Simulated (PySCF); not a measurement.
Computed Raman spectrum (relative Raman activity) of a molecule C₂H₄F₂OSi. Geometry: B3LYP-D3(BJ)/def2-SVP. Other conformers were not sampled. Level of theory: B3LYP-D3(BJ)/def2-SVP run with PySCF 2.14.0. Frequencies are harmonic and unscaled.

Lines under 2 % of the strongest are left out, and lines within 2 cm⁻¹ are merged.

ν (cm⁻¹): 617 (w), 677 (vw), 778 (vw), 839 (vw), 1238 (vw), 1377 (vw), 1450 (w), 1774 (vw), 2265 (s), 2829 (vs), 3019 (m), 3075 (m) (against the strongest line: vs over 80 %, s over 45 %, m over 15 %, w over 4 %, vw less)

Problem. Which structure fits?
A. O[SiH2]/C(F)=C\F
B. O=CC(F)(F)[SiH3]
C. F/C=C\O[SiH2]F
D. O=C[Si@@H](F)CF

Solution. D, O=C[Si@@H](F)CF
